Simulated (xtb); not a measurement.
Ge(Me)2 (C₂H₆Ge), SMILES [Ge]([CH3])[CH3] (connectivity only; charge and spin as stated), neutral, multiplicity 1. All values are semi-empirical tight-binding results from xtb (GFN2-xTB unless named), good for trends rather than for accurate numbers. Geometry: GFN2-xTB.

For metal compounds this method's bond lengths and energies can be far off.

Computed properties:
The point group as xtb finds it is C2. The orbital gap is 2.81 eV, the zero-point energy is 43.4 kcal/mol and the G − E(el) at 298.15 K (modified RRHO) is 25.3 kcal/mol.
